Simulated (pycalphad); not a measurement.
# Phase fractions of Zn-6.63Cu (at.%)

CALPHAD calculation (pycalphad, COST 507 light-alloy database (1999)), 1 atm. These are 1990s assessments: newer ones move some temperatures and phases. Amounts are mole fractions of atoms. Diffusion is slow at the low end, where real alloys seldom reach equilibrium.

```csv
T (K),liquid,hcp,hcp (Zn)
825,1.000,-,-
800,0.948,0.052,-
775,0.825,0.175,-
750,0.724,0.276,-
725,0.639,0.361,-
700,0.562,0.438,-
675,-,0.445,0.555
650,-,0.446,0.554
625,-,0.447,0.553
600,-,0.448,0.552
575,-,0.448,0.552
550,-,0.448,0.552
525,-,0.447,0.553
500,-,0.446,0.554
475,-,0.445,0.555
450,-,0.444,0.556
425,-,0.441,0.559
400,-,0.439,0.561
375,-,0.436,0.564
350,-,0.433,0.567
325,-,0.429,0.571
300,-,0.425,0.575
```

In Cu-Zn the hcp model also describes the ε phase near CuZn₄.
